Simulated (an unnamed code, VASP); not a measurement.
# SnSO in two plane-wave programs

One calculation is typed for both programs; each brings its own data sets and cutoff. How far apart do they land? The cell is invented: As first built, before any earlier steps moved the atoms: it takes the SnSeS structure with some of its atoms replaced by other elements, volume scaled by an estimate. It may not be a known or stable phase. The cell comes out of the VASP series on this material, whose earlier steps may have relaxed, scaled or displaced it; both programs get it as it stands.

Calculated with the unnamed code; plane waves, with VASP 6.6.1 beside it; band structure at PBE-EpsX.

## 1. The starting structure

It takes space group P3m1 (No. 156, trigonal). The conventional cell has a = 3.467 Å, b = 3.467 Å, c = 5.958 Å, α = 90.00°, β = 90.00°, γ = 120.00°. Sn has 3 O at 2.21 Å and 3 S at 2.52 Å nearest. Nearest to S lie 3 Sn at 2.52 Å. Nearest to O lie 3 Sn at 2.21 Å. As first built, before any earlier steps moved the atoms: sites of the SnSeS structure (space group 156) filled with other elements, volume scaled by an estimate. Farther neighbours and most contacts between anions are not listed.

## 2. VASP: band structure, PBE-EpsX

The same path points are solved in both programs, so levels can be compared one by one.

Lines of VASP's logs that name or quote its potential files are left out.

File INCAR:

```
SYSTEM = SnSO
PREC = Accurate
ENCUT = 520
EDIFF = 1E-06
NELM = 100
ISMEAR = 0
SIGMA = 0.02
LREAL = .FALSE.
ALGO = Normal
LHFCALC = .TRUE.
AEXX = 0.177
GGA = PE
LASPH = .TRUE.
PRECFOCK = Fast
HFRCUT = -1
LORBIT = 11
LWAVE = .FALSE.
LCHARG = .FALSE.
KPAR = 4
```

File POSCAR:

```
SnSO
1.0
    3.4671176086      0.0000000000      0.0000000000
   -1.7335588043      3.0026124474      0.0000000000
    0.0000000000      0.0000000000      5.9579538463
Sn S O
1 1 1
Direct
    0.3333333300      0.6666666700      0.9673317131
    0.6666666700      0.3333333300      0.2244465511
    0.0000000000      0.0000000000      0.8082227358
```

File KPOINTS:

```
Automatic mesh
0
Gamma
5 5 3
0 0 0
```

File KPOINTS_OPT:

```
Line mode
6
Line-mode
Reciprocal
  0.00000000   0.00000000   0.00000000 GAMMA
  0.50000000   0.00000000   0.00000000 M

  0.50000000   0.00000000   0.00000000 M
  0.33333333   0.33333333   0.00000000 K

  0.33333333   0.33333333   0.00000000 K
  0.00000000   0.00000000   0.00000000 GAMMA

  0.00000000   0.00000000   0.00000000 GAMMA
  0.00000000   0.00000000   0.50000000 A

  0.00000000   0.00000000   0.50000000 A
  0.50000000   0.00000000   0.50000000 L

  0.50000000   0.00000000   0.50000000 L
  0.33333333   0.33333333   0.50000000 H

  0.33333333   0.33333333   0.50000000 H
  0.00000000   0.00000000   0.50000000 A

  0.50000000   0.00000000   0.50000000 L
  0.50000000   0.00000000   0.00000000 M

  0.33333333   0.33333333   0.00000000 K
  0.33333333   0.33333333   0.50000000 H
```

PAW data sets: Sn_d, S and O (PBE family, release 64).

Command:

```bash
mpirun -np 4 vasp_std
```

Numbers of over 12 decimals in the logs are rounded to 6 here.

The program printed:

```text
[banner, memory and clock lines left out]
running    4 mpi-ranks, on    1 nodes
 distrk:  each k-point on    1 cores,    4 groups
 distr:  one band on    1 cores,    1 groups

 POSCAR found type information on POSCAR SnS O
 POSCAR found :  3 types and       3 ions
 LDA part: xc-table for (Slater+PW92), standard interpolation
 found WAVECAR, reading the header
 POSCAR, INCAR and KPOINTS ok, starting setup
 FFT: planning ... GRIDC
 FFT: planning ... GRID_SOFT
 FFT: planning ... GRID
 HFRCUT set to (new)   10.355694
 reading WAVECAR
 the WAVECAR file was read successfully
 initial charge from wavefunction
 entering main loop
       N       E                     dE             d eps       ncg     rms          rms(c)
DAV:   1    -0.189965175866E+02   -0.18997E+02   -0.33260E-01   533   0.569E+00    0.101E+00
DAV:   2    -0.190009758497E+02   -0.44583E-02   -0.28292E-02   530   0.156E+00    0.633E-01
DAV:   3    -0.190003128414E+02    0.66301E-03   -0.41279E-03   641   0.620E-01    0.411E-01
DAV:   5    -0.189999697462E+02    0.73892E-04   -0.23239E-04   525   0.127E-01    0.126E-01
DAV:   6    -0.189999431766E+02    0.26570E-04   -0.20954E-05   694   0.536E-02    0.745E-02
DAV:   7    -0.189999363884E+02    0.67882E-05   -0.14493E-05   616   0.321E-02    0.431E-02
DAV:   8    -0.189999347446E+02    0.16438E-05   -0.21721E-06   432   0.154E-02    0.253E-02
DAV:   9    -0.189999344141E+02    0.33057E-06   -0.92335E-07   230   0.101E-02
   1 F= -.18999934E+02 E0= -.18999934E+02  d E =-.140653E-12
 Start KPOINTS_OPT (optional k-point list driver)
k-point batch [1-12\54]
       N       E                     dE             ncg
DAV:   1     0.776471316562E+02   -0.88255E+04      416
DAV:   2    -0.268516289674E+04   -0.27628E+04      457
DAV:   3    -0.302656890953E+04   -0.34141E+03      485
DAV:   4    -0.304287350509E+04   -0.16305E+02      533
DAV:   5    -0.304325691114E+04   -0.38341E+00      614
DAV:   6    -0.304326621472E+04   -0.93036E-02      584
DAV:   7    -0.304326668778E+04   -0.47306E-03      648
DAV:   8    -0.304326669167E+04   -0.38933E-05      488
DAV:   9    -0.304326669178E+04   -0.11135E-06      448
[...]
k-point batch [49-54\54]
       N       E                     dE             ncg
DAV:   1     0.554782246120E+04   -0.60473E+04      205
DAV:   2     0.416728934659E+04   -0.13805E+04      228
DAV:   3     0.401490915727E+04   -0.15238E+03      281
DAV:   4     0.400951354552E+04   -0.53956E+01      240
DAV:   5     0.400939676949E+04   -0.11678E+00      272
DAV:   6     0.400939179117E+04   -0.49783E-02      288
DAV:   7     0.400939149172E+04   -0.29945E-03      312
DAV:   8     0.400939148934E+04   -0.23815E-05      280
DAV:   9     0.400939148930E+04   -0.43853E-07      232
```

OUTCAR, selected parts (step 2):

```text
ion  position               nearest neighbor table
   1  0.333  0.667  0.967-   3 2.21   3 2.21   3 2.21   2 2.52   2 2.52   2 2.52
   2  0.667  0.333  0.224-   1 2.52   1 2.52   1 2.52
   3  0.000  0.000  0.808-   1 2.21   1 2.21   1 2.21

  LATTYP: Found a hexagonal cell.
 ALAT       =     3.4671176086
 C/A-ratio  =     1.7184170019

 Subroutine GETGRP returns: Found  6 space group operations
 (whereof  6 operations were pure point group operations)

The static configuration has the point symmetry C_3v.

 Found     12 irreducible k-points:

   k-points           NKPTS =     12   k-points in BZ     NKDIM =     75   number of bands    NBANDS=     17

   dimension x,y,z NGX =    28 NGY =   28 NGZ =   48
   dimension x,y,z NGXF=    56 NGYF=   56 NGZF=   96

   ENCUT  =  520.0 eV  38.22 Ry    6.18 a.u.   6.45  6.45 11.08*2*pi/ulx,y,z

   NELECT =      26.0000    total number of electrons

 k-points in reciprocal lattice and weights: Automatic mesh
   0.00000000  0.00000000  0.00000000       0.013
   0.20000000 -0.00000000  0.00000000       0.080
   0.40000000 -0.00000000  0.00000000       0.080
   0.20000000  0.20000000  0.00000000       0.080
   0.40000000  0.20000000  0.00000000       0.080
   0.00000000  0.00000000  0.33333333       0.027
   0.20000000 -0.00000000  0.33333333       0.080
   0.00000000  0.20000000  0.33333333       0.080
   0.40000000 -0.00000000  0.33333333       0.080
   0.00000000  0.40000000  0.33333333       0.080
   0.20000000  0.20000000  0.33333333       0.160
   0.40000000  0.20000000  0.33333333       0.160

  exchange ACFDT corr.  =         0.00000000  see jH, gK, PRB 81, 115126

 average (electrostatic) potential at core
       1 -98.6566       2 -83.9241       3 -66.5020

 E-fermi :   3.0379

 k-point     1 :       0.0000    0.0000    0.0000
  band No.  band energies     occupation
    ...
      9       0.0617      2.00000
     10       0.0617      2.00000
     11       1.3841      2.00000
     12       2.9376      2.00000
     13       2.9376      2.00000
     14       4.5479      0.00000
     15       8.8911      0.00000
     16      11.1770      0.00000
     17      11.1770      0.00000

 k-point     2 :       0.2000   -0.0000    0.0000
  band No.  band energies     occupation
    ...
      9      -1.0361      2.00000
     10      -0.3434      2.00000
     11       1.0223      2.00000
     12       1.5887      2.00000
     13       2.6412      2.00000
     14       5.9214      0.00000
     15       8.9176      0.00000
     16      11.3255      0.00000
     17      12.0011      0.00000

 k-point     3 :       0.4000   -0.0000    0.0000
  band No.  band energies     occupation
    ...
      9      -2.1315      2.00000
     10      -0.9540      2.00000
     11      -0.0060      2.00000
     12       1.6148      2.00000
     13       2.2801      2.00000
     14       6.2495      0.00000
     15       8.9172      0.00000
     16      10.8322      0.00000
     17      11.7520      0.00000

  energy-cutoff  :      520.00
  volume of cell :       62.02
      direct lattice vectors                 reciprocal lattice vectors
     3.467117609  0.000000000  0.000000000     0.288424020  0.166521657  0.000000000
    -1.733558804  3.002612447  0.000000000     0.000000000  0.333043314  0.000000000
     0.000000000  0.000000000  5.957953846     0.000000000  0.000000000  0.167842858

 POSITION                                       TOTAL-FORCE (eV/Angst)
 -----------------------------------------------------------------------------------
     -0.00000      2.00174      5.76332        -0.000000     -0.000000      0.022427
      1.73356      1.00087      1.33724         0.000000      0.000000     -0.433925
      0.00000      0.00000      4.81535         0.000000      0.000000      0.411498
 -----------------------------------------------------------------------------------
    total drift:                               -0.000003      0.000019      0.000446

  FREE ENERGIE OF THE ION-ELECTRON SYSTEM (eV)
  ---------------------------------------------------
  free  energy   TOTEN  =       -18.9999344141 eV

  energy  without entropy=      -18.9999344141  energy(sigma->0) =      -18.99993441

 total charge
# of ion       s       p       d       tot
------------------------------------------
    1        0.955   0.984  10.201  12.140
    2        1.359   2.388   0.000   3.748
    3        1.577   3.374   0.000   4.951
--------------------------------------------------
tot          3.892   6.746  10.201  20.838

[... 3 further parts left out ...]
```

The k-mesh is coarse for unscreened exact exchange, which converges slowly with it.

(Part 1 of 2 ends here.)

[Lines on the potential files, build, host, timing and source positions are cut from VASP's logs without a mark.]

[Logs are printed without paths, hosts, clocks, repeated set-up lines and the standing remarks that a program may print on its own settings, such as how far it seeks lower states.]

[Hosts, paths, dates, database ids (printed as entryN), source tags and the programs' standing remarks are cut or masked in the printed files.]
